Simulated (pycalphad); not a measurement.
All values are pycalphad results on the COST 507 light-alloy database (1999) (1 atm), not direct measurements. These are 1990s assessments: newer ones move some temperatures and phases. Kinetics are ignored, which matters at the lower temperatures.

Molar enthalpy of Mg-9.083Al-1.412Cu (wt.%) in equilibrium (SER reference):

```json
[
 {"T (K)": "1050", "H (kJ/mol)": "29.66", "phases": "liquid"},
 {"T (K)": "1010", "H (kJ/mol)": "28.30", "phases": "liquid"},
 {"T (K)": "970", "H (kJ/mol)": "26.93", "phases": "liquid"},
 {"T (K)": "930", "H (kJ/mol)": "25.57", "phases": "liquid"},
 {"T (K)": "910", "H (kJ/mol)": "24.89", "phases": "liquid"},
 {"T (K)": "890", "H (kJ/mol)": "24.22", "phases": "liquid"},
 {"T (K)": "850", "H (kJ/mol)": "19.81", "phases": "liquid + hcp"},
 {"T (K)": "810", "H (kJ/mol)": "16.38", "phases": "hcp + liquid"},
 {"T (K)": "770", "H (kJ/mol)": "14.33", "phases": "hcp + liquid"},
 {"T (K)": "730", "H (kJ/mol)": "12.32", "phases": "hcp + liquid + LAVES_C36"},
 {"T (K)": "710", "H (kJ/mol)": "11.38", "phases": "hcp + QPHASE"},
 {"T (K)": "690", "H (kJ/mol)": "10.80", "phases": "hcp + QPHASE"},
 {"T (K)": "650", "H (kJ/mol)": "9.64", "phases": "hcp + QPHASE"},
 {"T (K)": "610", "H (kJ/mol)": "8.41", "phases": "hcp + TAU + QPHASE"},
 {"T (K)": "570", "H (kJ/mol)": "7.15", "phases": "hcp + TAU + ALMG_GAMMA"},
 {"T (K)": "530", "H (kJ/mol)": "5.87", "phases": "hcp + TAU + ALMG_GAMMA"},
 {"T (K)": "490", "H (kJ/mol)": "4.63", "phases": "hcp + ALMG_GAMMA + TAU"},
 {"T (K)": "450", "H (kJ/mol)": "3.44", "phases": "hcp + ALMG_GAMMA + TAU"},
 {"T (K)": "410", "H (kJ/mol)": "2.28", "phases": "hcp + ALMG_GAMMA + TAU"},
 {"T (K)": "370", "H (kJ/mol)": "1.17", "phases": "hcp + ALMG_GAMMA + TAU"}
]
```

Cooling from 890 K to 710 K, across the freezing range, releases 12.8 kJ/mol, or 519 J/g. The slope is 33 J/(mol K) in the liquid and 29 J/(mol K) just below the solidus, where it includes any heat of precipitation. Liquidus 872 K, solidus 730 K. Changes were sought between steps of 20 K, so a narrower field can be missed.

Database names, with the compositions (at.%) that they take in these runs: LAVES_C36: Al 37 Mg 33 Cu 30; QPHASE: Al 44 Mg 37 Cu 19; TAU: Al 48-50 Mg 40-42 Cu 10; ALMG_GAMMA: Mg 59 Al 41.
